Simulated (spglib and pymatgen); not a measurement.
Space group P4/mbm (No. 127); a = b = 7.872 Å, c = 6.641 Å, α = β = γ = 90.00°

| atom | site | symmetry | x | y | z |
|---|---|---|---|---|---|
| Cs | 4h | m.2m | 0.1763 | 0.3237 | 0.5000 |
| Cs | 2a | 4/m.. | 0.0000 | 0.0000 | 0.0000 |
| Pd | 2d | m.mm | 0.0000 | 0.5000 | 0.0000 |
| F | 2b | 4/m.. | 0.5000 | 0.5000 | 0.5000 |
| F | 8k | ..m | 0.3723 | 0.1277 | 0.2052 |

**Question.** Compute the powder pattern for Cu Kα1 radiation (λ = 1.54056 Å).

**Answer.** Simulated powder pattern, Cu Kα1, λ = 1.54056 Å (kinematic, ideal powder, no thermal factors, no anomalous dispersion; the 30 strongest lines at most, above 1 %, up to 2θ = 90°):

```
2θ (°)  d (Å)  I/Imax (%)    hkl
------  -----  ----------  -----
22.57   3.936         5.5  (200)
25.28   3.520          12  (210)
26.30   3.386         100  (201)
26.83   3.320          34  (002)
28.68   3.110          47  (211)
32.13   2.783          26  (220)
34.93   2.567         5.4  (221)
36.05   2.489          12  (310)
37.19   2.415          31  (212)
38.59   2.331         5.3  (311)
42.34   2.133          24  (222)
47.06   1.929          20  (203)
47.59   1.909         6.7  (410)
48.19   1.887         9.8  (401)
48.54   1.874         5.6  (213)
49.64   1.835          12  (411)
51.07   1.787         6.6  (331)
51.90   1.760         9.7  (420)
53.84   1.701         6.0  (421)
54.13   1.693         5.5  (402)
55.29   1.660         6.5  (004)
55.47   1.655         8.9  (412)
59.38   1.555          12  (422)
63.16   1.471         6.8  (403)
64.39   1.446         5.4  (413)
65.40   1.426         6.3  (224)
71.90   1.312         5.0  (600)
78.05   1.223         8.7  (621)
78.29   1.220         7.6  (602)
79.25   1.208         5.3  (424)
```

The structure is the DFT-relaxed one (GGA, GGA+U or r2SCAN) of Materials Project entry mp-1213701. (spglib and pymatgen; tolerance 0.01 Å.)
